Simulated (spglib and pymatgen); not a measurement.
```cif
data_Cr4Nd4O20Ti4
_chemical_formula_sum 'Nd4 Ti4 Cr4 O20'
_space_group_name_H-M_alt 'Pbam'
_space_group_IT_number 55
_space_group_name_Hall '-P 2 2ab'
_cell_length_a 7.46443
_cell_length_b 8.85482
_cell_length_c 5.93943
_cell_angle_alpha 90.000
_cell_angle_beta 90.000
_cell_angle_gamma 90.000
loop_
_atom_site_label
_atom_site_type_symbol
_atom_site_symmetry_multiplicity
_atom_site_Wyckoff_symbol
_atom_site_fract_x
_atom_site_fract_y
_atom_site_fract_z
_atom_site_occupancy
Nd1 Nd 4 g 0.13361 0.17075 0.00000 1
Ti1 Ti 4 f 0.00000 0.50000 0.25200 1
Cr1 Cr 4 h 0.40034 0.35473 0.50000 1
O1 O 8 i 0.39421 0.20383 0.24766 1
O2 O 4 g 0.16126 0.44562 0.00000 1
O3 O 4 h 0.15653 0.42863 0.50000 1
O4 O 4 e 0.00000 0.00000 0.27548 1
```

Problem. With the formal charges Nd +3, Ti +4, Cr +3, O -2, give the electrostatic site potentials and the Ewald energy per formula unit.

Solution. Ewald energy -302.99 eV per NdTiCrO5 (-29234 kJ/mol). Potentials: Nd (4g) -29.71 V, Ti (4f) -42.90 V, Cr (4h) -35.36 V, O (8i) 23.55 V, O (4g) 24.87 V, O (4h) 25.86 V, O (4e) 21.75 V (zero of potential: the cell average). This is the point-charge term alone, without repulsion, polarisation or covalency.

Structure: Materials Project mp-1199036, relaxed with DFT. By spglib and pymatgen, symprec 0.01 Å.
